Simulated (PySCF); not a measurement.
Zn(Cl)(GeH3), SMILES [Zn]([GeH3])[Cl] (CAM-B3LYP/def2-SVP optimised geometry):

```
6

Zn    -0.816     0.512     0.000
Cl    -1.585     2.481    -0.012
Ge     0.047    -1.696     0.000
H     -0.416    -2.481     1.239
H     -0.416    -2.476    -1.242
H      1.585    -1.696     0.000
```

Computed with PySCF with CAM-B3LYP/def2-TZVP.

**Question.** What are the frontier orbital energies and the dipole moment?

**Answer.** HOMO-2 -10.17 eV, HOMO-1 -10.17 eV, HOMO -9.49 eV, LUMO -0.14 eV, LUMO+1 -0.14 eV; dipole moment 1.96 D.

On the same geometry PBE/def2-TZVP in PySCF 2.14.0 gives HOMO-2 -7.41 eV, HOMO-1 -7.41 eV, HOMO -7.24 eV, LUMO -1.70 eV, LUMO+1 -1.70 eV; dipole moment 1.94 D.

Meta-Löwdin charges at CAM-B3LYP/def2-TZVP: Zn1 1.04, Cl2 -0.69, Ge3 -0.23, H4 -0.04, H5 -0.04, H6 -0.04.
